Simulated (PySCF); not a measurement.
Constitutional and geometric isomers with formula C2H3NO2. Isolated molecules, 0 K electronic values unless said otherwise. One relaxed conformer stands for each flexible species; it need not be the lowest. Strings in code marks are SMILES.

The four lowest singlet excitations (Tamm–Dancoff). These are PySCF with PBE-D3(BJ)/def2-TZVP // PBE0-D4/def2-TZVP values and carry that method's errors. Excitations are Tamm–Dancoff values on a coarser integration grid. The basis has no diffuse functions, so Rydberg states are missing or too high.

```
state  energy (eV)  wavelength (nm)  oscillator strength
-----  -----------  ---------------  -------------------
S1            4.73              262                0.000
S2            5.44              228                0.001
S3            6.17              201                0.004
S4            6.56              189                0.236
```

### Question
Say which member gives these states.
A) `O=CNC=O` (O–C–N–C torsion 0°, C–N–C–O torsion 0°)
B) `[H]/N=C/OC=O` (N–C–O–C torsion 180°, C–O–C–O torsion 0°)
C) `NC(O)=C=O`
D) `O=C/N=C/O` (O–C–N–C torsion 34°, N–C–O–H torsion 2°)

### Answer
B, `[H]/N=C/OC=O` (N–C–O–C torsion 180°, C–O–C–O torsion 0°)
